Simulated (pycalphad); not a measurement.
All values are pycalphad results on the COST 507 light-alloy database (1999) (1 atm), not direct measurements. No gas phase is included, though pure Mg would boil below 1600 K. The data set is of 1999 and partly superseded. Kinetics are ignored, which matters at the lower temperatures.

Molar enthalpy of Mg-36.7Cu (at.%) in equilibrium (SER reference):

```csv
T (K),H (kJ/mol),phases
1600,41.63,liquid
1520,38.97,liquid
1440,36.32,liquid
1360,33.66,liquid
1280,31.01,liquid
1200,28.38,liquid
1120,25.77,liquid
1040,23.17,liquid
960,20.59,liquid
880,18.04,liquid
840,16.80,liquid
800,4.01,CUMG2 + LAVES_C15
760,2.82,CUMG2 + LAVES_C15
720,1.65,CUMG2 + LAVES_C15
640,-0.64,CUMG2 + LAVES_C15
560,-2.86,CUMG2 + LAVES_C15
480,-5.02,CUMG2 + LAVES_C15
400,-7.11,CUMG2 + LAVES_C15
```

Cooling from 840 K to 800 K, across the freezing range, releases 12.8 kJ/mol, or 330 J/g. The slope is 31 J/(mol K) in the liquid and 30 J/(mol K) just below the solidus, where it includes any heat of precipitation. Liquidus 838 K, solidus 826 K. Changes were sought between steps of 40 K, so a narrower field can be missed.

Database names, with the compositions (at.%) that they take in these runs: CUMG2: Mg 67 Cu 33; LAVES_C15: Cu 65-67 Mg 33-35.
